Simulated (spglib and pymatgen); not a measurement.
**AlAg₃: one structure**

```
AlAg3
1.0
    4.92234     2.84192     3.99359
   -4.92234     2.84192     3.99359
    0.00000    -5.68383     3.99359
Al Ag
5 15
Direct
  0.69080   0.69080   0.69080
  0.31750   0.19280   0.80290
  0.80290   0.31750   0.19280
  0.19280   0.80290   0.31750
  0.05883   0.05883   0.05883
  0.19890   0.44940   0.12850
  0.12850   0.19890   0.44940
  0.44940   0.12850   0.19890
  0.80190   0.96070   0.35930
  0.35930   0.80190   0.96070
  0.96070   0.35930   0.80190
  0.88280   0.70090   0.04020
  0.04020   0.88280   0.70090
  0.70090   0.04020   0.88280
  0.54510   0.63000   0.29850
  0.29850   0.54510   0.63000
  0.63000   0.29850   0.54510
  0.93530   0.56500   0.44070
  0.44070   0.93530   0.56500
  0.56500   0.44070   0.93530
```

Give the reciprocal lattice vectors (with 2π) and the volume of the Brillouin zone.

rows in 1/Å:
```
 0.6382   0.3685   0.5244
-0.6382   0.3685   0.5244
 0.0000  -0.7370   0.5244
```

Zone volume 0.7400 Å⁻³.

How many irreducible k-points remain of a Γ-centred 5×5×5 mesh, with time reversal?

23 of 125.

Which high-symmetry points and path would a band plot use?

Several could match; the one computed here: the path of Hinuma et al. (seekpath, lattice type hR2): Γ–L, L–T, T–P_0, P_2–Γ, Γ–F.

```csv
point,k1,k2,k3
Γ,0.0000,0.0000,0.0000
L,0.5000,0.0000,0.0000
T,0.5000,-0.5000,0.5000
P_0,0.4958,-0.5042,0.4958
P_2,0.4958,0.4958,0.4958
F,0.5000,-0.5000,0.0000
```

The structure is the DFT-relaxed one (GGA, GGA+U or r2SCAN) of Materials Project entry mp-1228988. By spglib and pymatgen, symprec 0.01 Å.
